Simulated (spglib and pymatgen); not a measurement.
# Rb₂NbAgS₄ in Fddd

```cif
data_Ag8Nb8Rb16S32
_chemical_formula_sum 'Rb16 Nb8 Ag8 S32'
_space_group_name_H-M_alt 'Fddd :1'
_space_group_IT_number 70
_space_group_name_Hall 'F 2 2 -1d'
_cell_length_a 5.98153
_cell_length_b 13.96204
_cell_length_c 24.09965
_cell_angle_alpha 90.000
_cell_angle_beta 90.000
_cell_angle_gamma 90.000
loop_
_atom_site_label
_atom_site_type_symbol
_atom_site_symmetry_multiplicity
_atom_site_Wyckoff_symbol
_atom_site_fract_x
_atom_site_fract_y
_atom_site_fract_z
_atom_site_occupancy
Rb1 Rb 16 g 0.00000 0.00000 0.17902 1
Nb1 Nb 8 a 0.00000 0.00000 0.00000 1
Ag1 Ag 8 b 0.50000 0.50000 0.50000 1
S1 S 32 h 0.03494 0.15153 0.30564 1
```

**Question.** Decompose the zone-centre vibrations into irreducible representations and say which are IR or Raman active.

**Answer.** Point group mmm, 16 atoms in the primitive cell, 48 modes. Γ = 4Ag + 6B1g + 7B2g + 7B3g + 4Au + 6B1u + 7B2u + 7B3u. Acoustic: B1u + B2u + B3u. IR active: 5B1u + 6B2u + 6B3u. Raman active: 4Ag + 6B1g + 7B2g + 7B3g. Silent: 4Au. (Labels as in phonopy's character tables, standard setting.)

**Question.** Which tensor components does the point group allow?

**Answer.** 
```
Quantity                                                                               Result
------------------------  -------------------------------------------------------------------
Point group                                                                               mmm
Centre of inversion                                                                       yes
Chiral (Sohncke) group                                                                     no
Spontaneous polarisation                                                            forbidden
Dielectric tensor                                       3 independent; non-zero ε11, ε22, ε33
Piezoelectric tensor                                                                 all zero
Elastic tensor            9 independent; non-zero C11, C12, C13, C22, C23, C33, C44, C55, C66
```

(Cartesian frame: a along x, b in the xy plane; Voigt indices.)

Structure: Materials Project mp-14636, relaxed with DFT. By spglib and pymatgen, symprec 0.01 Å.
